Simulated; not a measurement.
Band structure of YAl2Ge2 (P1, 5 atoms in the cell).

```
Y(AlGe)2
1.0
    4.29086     0.00000     0.00000
   -2.14543     3.71599     0.00000
    0.00000     0.00000     6.62146
Y Al Ge
1 2 2
Direct
  0.00183   0.00523   0.00413
  0.66517   0.33310   0.34699
  0.33122   0.66646   0.64768
  0.66820   0.33701   0.74238
  0.33358   0.65820   0.25881
```

Computed with PBEsol, PAW files made with PBE (plane waves).

Settings: kpoints.mp_grid.grid = 5 5 3; hamiltonian.xc = pbesol; hamiltonian.pseudopotentials = {kind: paw} (an earlier, softer set of the program's PAW files); scf.occupations.method = fermi_dirac; scf.occupations.width = 0.1 eV; kpoints.band_path.npoints = 8.

The starting cell comes from a database of computed structures (which also holds hypothetical and non-ambient phases and stackings), without a prior relaxation at this level. Its atoms were displaced at random from the sites of space group no. 164.

Levels in eV from the Fermi level, bands 20 to 27:
```csv
point,20,21,22,23,24,25,26,27
Γ,-1.09,-0.52,-0.47,0.49,0.53,0.56,0.68,1.33
M,-3.18,-3.10,-2.40,-1.32,1.78,2.02,2.46,2.75
K,-3.13,-3.06,-2.75,1.04,2.04,2.09,2.22,2.25
A,-1.99,-1.79,-1.70,-0.72,0.20,0.25,0.49,2.94
L,-2.88,-1.83,-1.24,-0.87,-0.04,1.32,1.57,1.96
H,-3.91,-2.18,-2.11,0.51,0.57,1.78,3.32,3.37
```

Bands cross the Fermi level along this path, so the cell is metallic at this level.

Keys are those of the program.
